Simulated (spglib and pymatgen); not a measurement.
CdI$_{2}$ structure problem

A powder of CdI2 is trigonal.

Simulated powder pattern, Co Kα, λ = 1.79026 Å (kinematic, ideal powder, no thermal factors, no anomalous dispersion; the 18 strongest lines at most, above 1 %, up to 2θ = 90°):

```tsv
2θ (°)	I/Imax (%)
14.00	73
28.22	13
29.75	16
30.38	60
31.85	100
32.67	11
35.49	19
37.61	47
42.32	33
48.82	69
50.35	27
51.04	17
53.24	11
57.34	11
58.37	12
59.47	17
79.46	31
80.42	15
```

### Question
Index the lines and give the lattice centring and cell parameters.

### Answer
Centring R, a = b = 4.3323 Å, c = 66.0862 Å, α = β = 90.00°, γ = 120.00°. Lines: 14.00° (0009), 28.22° (0 0 0 18), 29.75° (1 0 -1 7), 30.38° (0 1 -1 8), 31.85° (1 0 -1 10), 32.67° (0 1 -1 11), 35.49° (0 1 -1 14), 37.61° (1 0 -1 16), 42.32° (0 1 -1 20), 48.82° (1 1 -2 0), 50.35° (0 1 -1 26), 51.04° (1 1 -2 9), 53.24° (1 0 -1 28), 57.34° (1 1 -2 18), 58.37° (0 0 0 36), 59.47° (0 2 -2 10), 79.46° (1 1 -2 36), 80.42° (2 1 -3 10). The structure behind the pattern has space group R-3m, hexagonal axes (No. 166); the lines alone need not fix it.

Coordinates from mp-568289 of the Materials Project (computed, not measured). (spglib and pymatgen; tolerance 0.01 Å.)
